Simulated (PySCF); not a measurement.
Lowest singlet excitation (eV) of eight silicon and germanium compounds: TDA-PBE beside TDA-B3LYP, computed with PySCF for isolated molecules in the bases named; differences from unrounded values. The eight are the first of their class met in an unordered collection, after screening for sound electronic states; none was chosen by its value. Each molecule has one DFT geometry for both levels.

| molecule | basis | TDA-B3LYP |
|---|---|---|
| C₂H₃ClO₂Si, SMILES Cl[SiH]1OC=CO1 | def2-SVPD | 5.36 |
| C3H8OSi, SMILES OC1C[SiH2]C1 | def2-SVPD | 6.50 |
| CH₉ClN₂Si₂, SMILES [Si@]([SiH2]N)(N)(Cl)C | def2-SVPD | 5.41 |
| CH7BO2Si, SMILES OB(O)C[SiH3] | def2-SVPD | 7.17 |
| Ge(H)2(Me)(OMe) (C₂H₈GeO), SMILES [GeH2]([CH3])[O]C | def2-SVPD | 6.42 |
| C₄H₉FSi, SMILES [SiH2](C)/C(F)=C/C | def2-SVPD | 6.32 |
| CH6BClSi, SMILES CB([SiH3])Cl | def2-SVPD | 4.44 |
| C₂H₁₄Si₄, SMILES C([SiH3])[SiH2][SiH2]C[SiH3] | def2-SVPD | 6.28 |

Q: Estimate the TDA-PBE values and say how TDA-PBE differs from TDA-B3LYP over the set. (The exact figures need the calculation; the answer reports its results.)

A: 
```json
[
 {"molecule": "C₂H₃ClO₂Si, SMILES Cl[SiH]1OC=CO1", "TDA-PBE": "4.71", "difference": "-0.66"},
 {"molecule": "C3H8OSi, SMILES OC1C[SiH2]C1", "TDA-PBE": "5.87", "difference": "-0.63"},
 {"molecule": "CH₉ClN₂Si₂, SMILES [Si@]([SiH2]N)(N)(Cl)C", "TDA-PBE": "4.94", "difference": "-0.46"},
 {"molecule": "CH7BO2Si, SMILES OB(O)C[SiH3]", "TDA-PBE": "6.50", "difference": "-0.67"},
 {"molecule": "Ge(H)2(Me)(OMe) (C₂H₈GeO), SMILES [GeH2]([CH3])[O]C", "TDA-PBE": "5.77", "difference": "-0.65"},
 {"molecule": "C₄H₉FSi, SMILES [SiH2](C)/C(F)=C/C", "TDA-PBE": "5.87", "difference": "-0.45"},
 {"molecule": "CH6BClSi, SMILES CB([SiH3])Cl", "TDA-PBE": "4.13", "difference": "-0.31"},
 {"molecule": "C₂H₁₄Si₄, SMILES C([SiH3])[SiH2][SiH2]C[SiH3]", "TDA-PBE": "5.79", "difference": "-0.48"}
]
```
TDA-PBE lies below TDA-B3LYP in 8 and above it in 0 of the eight; the mean signed difference is -0.54 and the largest -0.67 eV.
